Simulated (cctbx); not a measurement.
**A disordered crystal of nominal Sr2MnPbO6**

Cell a = 8.0950 Å, b = 8.0950 Å, c = 8.0950 Å, α = 90.00°, β = 90.00°, γ = 90.00°; space group Fm-3m (no. 225); nominal formula Sr2MnPbO6.

Simulated single-crystal data (cctbx): Mo Kα, λ = 0.71073 Å, to d = 0.65 Å, 95 % of the full sphere, strongest reflection 5000 counts, noise from counting, a 3 % proportional error and a noise floor of 4 counts (s.d.); no absorption.

With every site full:

```text
Rint 0.041, 78 unique reflections to 0.65 A
cycle     R1     wR2    GooF  max shift (A)
   1  0.2289  0.5134  36.122   0.00621
   2  0.0696  0.1550  10.908   0.00018
final R1 0.0695 wR2 0.1550 GooF 10.905  parameters 6  data/parameter 13.0
atom        x        y        z      Ueq    occ   su(xyz)  su(Uiso or U11)
Pb1    0.50000  0.00000  0.00000   0.0030  1.000  0.00000  0.0008
Sr1    0.25000  0.25000  0.75000   0.0005  1.000  0.00000  0.0009
Mn2    0.00000  0.00000  0.00000  -0.0137  1.000  0.00000  0.0011  NPD
O1     0.00000  0.00000  0.76034  -0.0004  1.000  0.00223  0.0050  NPD
difference map: max 20.13 min -2.32 rms 1.30
Q1    0.0000  0.0000  0.0000    4   20.35  0.00 A from Mn2
Q2    0.2500  0.2500  0.2500    8    8.13  0.00 A from Sr1
Q3    0.0000  0.0000  0.5000    4    7.73  0.00 A from Pb1
Q4    0.0000  0.0000  0.3017   24    1.62  0.50 A from O1
Q5    0.0000  0.0000  0.1500   24    1.41  0.73 A from O1
Q6    0.0000  0.1000  0.1000   48    1.21  1.14 A from Mn2
```

With the occupancies of the suspect sites free, each still typed as its main element:

```text
Rint 0.041, 78 unique reflections to 0.65 A
cycle     R1     wR2    GooF  max shift (A)
   1  0.1637  0.3973  28.350   0.00245
  20  0.0076  0.0173   1.232   0.00004
final R1 0.0075 wR2 0.0170 GooF 1.214  parameters 8  data/parameter 9.8
atom        x        y        z      Ueq    occ   su(xyz)  su(Uiso or U11)
Pb1    0.50000  0.00000  0.00000   0.0028  0.887  0.00000  0.0001
Sr1    0.25000  0.25000  0.75000   0.0041  1.000  0.00000  0.0002
Mn2    0.00000  0.00000  0.00000  -0.0004  1.364  0.00000  0.0002  NPD
O1     0.00000  0.00000  0.75983   0.0047  1.000  0.00027  0.0006
su of occupancy Pb1: 0.004
su of occupancy Mn2: 0.009
difference map: max 0.59 min -0.55 rms 0.12
Q1    0.0000  0.0000  0.3414   24    0.59  0.82 A from O1
Q2    0.0000  0.0000  0.0000    4    0.53  0.00 A from Mn2
Q3    0.0000  0.0000  0.1434   24    0.41  0.78 A from O1
Q4    0.1286  0.1286  0.1286   32    0.32  1.70 A from Sr1
Q5    0.1449  0.2205  0.2795   96    0.30  0.91 A from Sr1
Q6    0.0000  0.1093  0.3109   96    0.30  1.05 A from O1
```

**Question.** What is the disorder?

X-rays count electrons. Pb1 refines to 0.887(0.004), or 72.7 electrons; the site truly holds 0.85 Pb and 0.15 Mn, 73.5 electrons, which is 0.896 of Pb; Mn2 refines to 1.364(0.009), or 34.1 electrons; the site truly holds 0.85 Mn and 0.15 Pb, 33.5 electrons, which is 1.342 of Mn. A value under 1 can't tell vacancies from a lighter guest, and one over 1 needs a heavier guest; chemistry or a second radiation must settle which. Occupancy correlates with U and the scale, and the two elements' form factors differ in shape, so the match is approximate.

Freeing them takes R1 from 0.0695 to 0.0075 and GooF from 10.90 to 1.21.

This is a model crystal, built by substitution and not relaxed, with assumed displacement parameters.

Run times and hardware (cctbx, Sr2MnPbO6), all on 1 thread of Arm Neoverse V2, shared host:

| run | wall time |
| --- | --- |
| refinement (altered settings) | 0.41 s |
| refinement | 1.2 s |

[Middle refinement cycles are left out of these outputs.]

[Logs are printed without paths, hosts, clocks, repeated set-up lines and the standing remarks that a program may print on its own settings, such as how far it seeks lower states.]
